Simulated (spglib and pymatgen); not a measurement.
```yaml
crystal:
  lattice:
    - [12.82545, 0.00000, 0.00000]
    - [0.00000, 7.45853, 0.00000]
    - [0.00000, 0.00000, 6.02361]
  atoms:
    - { symbol: Mg, position: [0.00000, 0.00000, 0.00000] }
    - { symbol: Mg, position: [0.50000, 0.00000, 0.50000] }
    - { symbol: Mg, position: [0.50000, 0.50000, 0.50000] }
    - { symbol: Mg, position: [0.00000, 0.50000, 0.00000] }
    - { symbol: Mg, position: [0.76962, 0.75000, 0.49629] }
    - { symbol: Mg, position: [0.23038, 0.25000, 0.50371] }
    - { symbol: Mg, position: [0.73038, 0.25000, 0.99629] }
    - { symbol: Mg, position: [0.26962, 0.75000, 0.00371] }
    - { symbol: Ge, position: [0.58948, 0.75000, 0.91322] }
    - { symbol: Ge, position: [0.41052, 0.25000, 0.08678] }
    - { symbol: Ge, position: [0.91052, 0.25000, 0.41322] }
    - { symbol: Ge, position: [0.08948, 0.75000, 0.58678] }
    - { symbol: S, position: [0.06828, 0.25000, 0.25613] }
    - { symbol: S, position: [0.93172, 0.75000, 0.74387] }
    - { symbol: S, position: [0.43172, 0.75000, 0.75613] }
    - { symbol: S, position: [0.56828, 0.25000, 0.24387] }
    - { symbol: S, position: [0.33284, 0.48226, 0.25044] }
    - { symbol: S, position: [0.66716, 0.51774, 0.74956] }
    - { symbol: S, position: [0.16716, 0.51774, 0.75044] }
    - { symbol: S, position: [0.83284, 0.48226, 0.24956] }
    - { symbol: S, position: [0.83284, 0.01774, 0.24956] }
    - { symbol: S, position: [0.16716, 0.98226, 0.75044] }
    - { symbol: S, position: [0.66716, 0.98226, 0.74956] }
    - { symbol: S, position: [0.33284, 0.01774, 0.25044] }
    - { symbol: S, position: [0.09285, 0.75000, 0.22373] }
    - { symbol: S, position: [0.90715, 0.25000, 0.77627] }
    - { symbol: S, position: [0.40715, 0.25000, 0.72373] }
    - { symbol: S, position: [0.59285, 0.75000, 0.27627] }
```

Reduce this cell to its standard setting and name the space group.

Orthorhombic, point group mmm, Pearson symbol oP28; the primitive cell holds 28 atoms. Sites, in one of the equivalent choices of origin:

Space group Pnma (No. 62); a = 12.8255 Å, b = 7.4585 Å, c = 6.0236 Å, α = 90.00°, β = 90.00°, γ = 90.00°

```
atom  site  symmetry       x       y       z
----  ----  --------  ------  ------  ------
Mg      4a        -1  0.0000  0.0000  0.0000
Mg      4c       .m.  0.2304  0.2500  0.5037
Ge      4c       .m.  0.4105  0.2500  0.0868
S       4c       .m.  0.0683  0.2500  0.2561
S       8d         1  0.3328  0.0177  0.2504
S       4c       .m.  0.0928  0.7500  0.2237
```

Structure: Materials Project mp-17441, relaxed with DFT. By spglib and pymatgen, symprec 0.01 Å.
